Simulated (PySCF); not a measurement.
Computed IR spectrum (relative IR intensity) of a molecule C2H4F2OSi. Geometry: PBE-D3(BJ)/def2-SVP. Other conformers were not sampled. These are PBE-D3(BJ)/def2-SVP (PySCF) values and carry that method's errors. Frequencies are harmonic and unscaled.

Lines under 2 % of the strongest are left out, and lines within 2 cm⁻¹ are merged.

| ν (cm⁻¹) | relative intensity |
|---|---|
| 56 | 4.8 |
| 130 | 16 |
| 228 | 19 |
| 275 | 4.0 |
| 316 | 15 |
| 327 | 24 |
| 401 | 6.8 |
| 533 | 12 |
| 662 | 3.9 |
| 753 | 47 |
| 878 | 100 |
| 915 | 70 |
| 944 | 34 |
| 967 | 11 |
| 988 | 25 |
| 1002 | 6.7 |
| 1374 | 9.5 |
| 1626 | 6.0 |
| 3060 | 3.7 |
| 3781 | 45 |

**Question.** Which molecule gave these data?
A) C=C[Si](O)(F)F
B) O=C([SiH3])C(F)F
C) O=CC(F)(F)[SiH3]
D) C[Si](F)(F)C=O

**Answer.** A, C=C[Si](O)(F)F
